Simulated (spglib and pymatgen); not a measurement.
A powder of LaAgSO is tetragonal.

Simulated powder pattern, Fe Kα, λ = 1.93735 Å (kinematic, ideal powder, no thermal factors, no anomalous dispersion; the 18 strongest lines at most, above 1 %, up to 2θ = 90°):

```tsv
2θ (°)	I/Imax (%)
24.58	23
30.09	32
37.13	100
37.24	32
41.13	94
46.75	65
46.84	18
56.52	55
58.30	4.9
62.55	7.1
64.29	7.8
65.36	8.5
65.58	53
69.58	33
69.65	23
71.24	8.4
76.37	8.9
84.07	18
```

Q: Assign Miller indices and find the cell.

A: Centring P, a = 4.0917 Å, b = 4.0917 Å, c = 9.1024 Å, α = 90.00°, β = 90.00°, γ = 90.00°. Lines: 24.58° (002), 30.09° (101), 37.13° (102), 37.24° (003), 41.13° (111), 46.75° (112), 46.84° (103), 56.52° (200), 58.30° (104), 62.55° (202), 64.29° (005), 65.36° (211), 65.58° (114), 69.58° (212), 69.65° (203), 71.24° (105), 76.37° (213), 84.07° (220). The structure behind the pattern has space group P4/nmm, origin choice 1 (No. 129); the lines alone need not fix it.

Structure: Materials Project mp-6625, relaxed with DFT. (spglib and pymatgen; tolerance 0.01 Å.)
